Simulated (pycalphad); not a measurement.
Source of the numbers: pycalphad with the COST 507 light-alloy database (1999); pressure 1 atm. The database dates from 1999; later assessments differ in places, in temperatures and in the compounds included. Phase fractions are per mole of atoms.

Question: Give the equilibrium state of Al-73.9Zn (at.%) at 337 °C.

Answer: fcc, fraction 0.723, with 64.8 Zn at.%; hcp (Zn), fraction 0.277, with 97.6 Zn at.%.

Question: Give the equilibrium state of Al-73.9Zn (at.%) at 417 °C.

Answer: liquid, fraction 0.723, with 81.2 Zn at.%; fcc, fraction 0.277, with 54.9 Zn at.%.
